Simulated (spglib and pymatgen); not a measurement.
**In3Te4 in R-3m**

Space group R-3m, hexagonal axes (No. 166); a = b = 4.3406 Å, c = 41.5393 Å, α = β = 90.00°, γ = 120.00°

```csv
atom,site,symmetry,x,y,z
In,3a,-3m,0.0000,0.0000,0.0000
In,6c,3m,0.0000,0.0000,0.4266
Te,6c,3m,0.0000,0.0000,0.1288
Te,6c,3m,0.0000,0.0000,0.2906
```

Generate every atomic position in the conventional cell.

21 atoms, in fractional coordinates:

```tsv
atom	x	y	z
In	0.0000	0.0000	0.0000
In	0.3333	0.6667	0.6667
In	0.6667	0.3333	0.3333
In	0.0000	0.0000	0.4266
In	0.0000	0.0000	0.5734
In	0.3333	0.6667	0.0933
In	0.3333	0.6667	0.2401
In	0.6667	0.3333	0.7599
In	0.6667	0.3333	0.9067
Te	0.0000	0.0000	0.1288
Te	0.0000	0.0000	0.8712
Te	0.3333	0.6667	0.5379
Te	0.3333	0.6667	0.7955
Te	0.6667	0.3333	0.2045
Te	0.6667	0.3333	0.4621
Te	0.0000	0.0000	0.2906
Te	0.0000	0.0000	0.7094
Te	0.3333	0.6667	0.3761
Te	0.3333	0.6667	0.9573
Te	0.6667	0.3333	0.0427
Te	0.6667	0.3333	0.6239
```

Structure: Materials Project mp-541885, relaxed with DFT. Analysis: spglib and pymatgen, 0.01 Å.
